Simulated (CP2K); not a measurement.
Consider 2-trifluoromethylimidazole at its PBE geometry (Å).

```xyz
12

F     2.2703    0.9757    0.6272
C     1.8535   -0.1978    0.0469
F     2.3592   -1.2026    0.8094
F     2.4498   -0.2932   -1.1773
C     0.3603   -0.2098   -0.0465
N    -0.3671   -1.1968   -0.5409
C    -1.6701   -0.7589   -0.4515
C    -1.7228    0.5097    0.0942
N    -0.4147    0.8512    0.3514
H    -2.4974   -1.3756   -0.7863
H    -2.5445    1.1787    0.3195
H    -0.0765    1.7195    0.7539
```

Method: CP2K XAS_TDP, all-electron GAPW, PBEh(45%), aug-cc-pVDZ, TDA, no relativity.

Q: Predict the bright core excitations at the N K edge.

Leading lines: N6 395.49 eV and N9 398.02 eV. The leading line of an atom is its first one with 35 % of the strongest within 2.5 eV of its lowest line over the strength cut. 

The first six lines of each atom with a strength over 0.0015:

```
                    atom  energy (eV)  states  strength, one atom
      N6 (bonded to 2 C)       395.49       1              0.0509
                               398.72       1              0.0031
                               399.90       1              0.0021
                               401.59       1              0.0120
                               401.97       1              0.0080
                               402.10       1              0.0023
N9 (bonded to 2 C and H)       398.02       1              0.0354
                               399.88       1              0.0153
                               402.01       1              0.0080
                               402.50       1              0.0027
                               402.81       1              0.0224
                               403.40       1              0.0099
```

Lines are vertical, at one geometry, with no vibrational structure. Without a correction of the core level, line positions, and the gaps between valence and Rydberg lines, follow the share of exact exchange. At this level such K lines come out 3 to 6 eV under measured ones. These values hold no scalar relativity, about 0.2 eV for N 1s. Rydberg lines, and the discretised continuum above threshold, depend on the basis and the box.

Run time: 93 s on 2 threads of Arm Neoverse V2, shared host (CP2K, core-level spectrum, PBEh(45%), all-electron, C4H3F3N2, 12 atoms, basis aug-cc-pVDZ).

[Banner, clock and machine lines of the logs are left out without a mark of their own.]

[Logs are printed without paths, hosts, clocks, repeated set-up lines and the standing remarks that a program may print on its own settings, such as how far it seeks lower states.]

[Hosts, paths, dates, database ids (printed as entryN), source tags and the programs' standing remarks are cut or masked in the printed files.]
